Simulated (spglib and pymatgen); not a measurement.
**Eu₂Cd₂As₃ in C2/m**

Space group C2/m (No. 12); a = 16.334 Å, b = 4.471 Å, c = 12.338 Å, α = γ = 90.00°, β = 126.41°

```
atom  site  symmetry       x       y       z
----  ----  --------  ------  ------  ------
Eu      4i         m  0.2693  0.0000  0.6710
Eu      4i         m  0.3942  0.0000  0.0476
Cd      4i         m  0.0465  0.0000  0.3149
Cd      4i         m  0.4081  0.0000  0.3416
As      4i         m  0.0824  0.0000  0.1201
As      4i         m  0.1624  0.0000  0.8190
As      4i         m  0.3712  0.0000  0.5277
```

Question: Do the factor-group analysis of the Γ-point phonons.

Answer: Point group 2/m, 14 atoms in the primitive cell, 42 modes. Γ = 14Ag + 7Bg + 7Au + 14Bu. Acoustic: Au + 2Bu. IR active: 6Au + 12Bu. Raman active: 14Ag + 7Bg. Silent: none. (Labels as in phonopy's character tables, standard setting.)

Question: Can this crystal be polar, piezoelectric or chiral, and how many independent tensor components has it?

Answer: 
- Point group = 2/m
- Centre of inversion = yes
- Chiral (Sohncke) group = no
- Spontaneous polarisation = forbidden
- Dielectric tensor = 4 independent; non-zero ε11, ε22, ε33, ε13
- Piezoelectric tensor = all zero
- Elastic tensor = 13 independent; non-zero C11, C12, C13, C15, C22, C23, C25, C33, C35, C44, C46, C55, C66

(Cartesian frame: b along y, a along x; Voigt indices.)

Structure: Materials Project mp-1104962, relaxed with DFT. By spglib and pymatgen, symprec 0.01 Å.
